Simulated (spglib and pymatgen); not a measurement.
Lu₂(Al₃Ir)₃ in Cmcm

Space group Cmcm (No. 63); a = 12.8993 Å, b = 7.5237 Å, c = 9.3429 Å, α = β = γ = 90.00°

| atom | site | symmetry | x | y | z |
|---|---|---|---|---|---|
| Lu | 8g | ..m | 0.3388 | 0.3337 | 0.2500 |
| Al | 4c | m2m | 0.0000 | 0.1298 | 0.2500 |
| Al | 16h | 1 | 0.1672 | 0.1684 | 0.0750 |
| Al | 8f | m.. | 0.0000 | 0.6666 | 0.0533 |
| Al | 8g | ..m | 0.1048 | 0.4445 | 0.2500 |
| Ir | 8e | 2.. | 0.3275 | 0.0000 | 0.0000 |
| Ir | 4a | 2/m.. | 0.0000 | 0.0000 | 0.0000 |

**Question.** How many optical modes are there at Γ, of which symmetry, and which show in IR and Raman spectra?

**Answer.** Point group mmm, 28 atoms in the primitive cell, 84 modes. Γ = 11Ag + 11B1g + 8B2g + 9B3g + 8Au + 12B1u + 14B2u + 11B3u. Acoustic: B1u + B2u + B3u. IR active: 11B1u + 13B2u + 10B3u. Raman active: 11Ag + 11B1g + 8B2g + 9B3g. Silent: 8Au. (Labels as in phonopy's character tables, standard setting.)

The structure is the DFT-relaxed one (GGA, GGA+U or r2SCAN) of Materials Project entry mp-1210911. By spglib and pymatgen, symprec 0.01 Å.
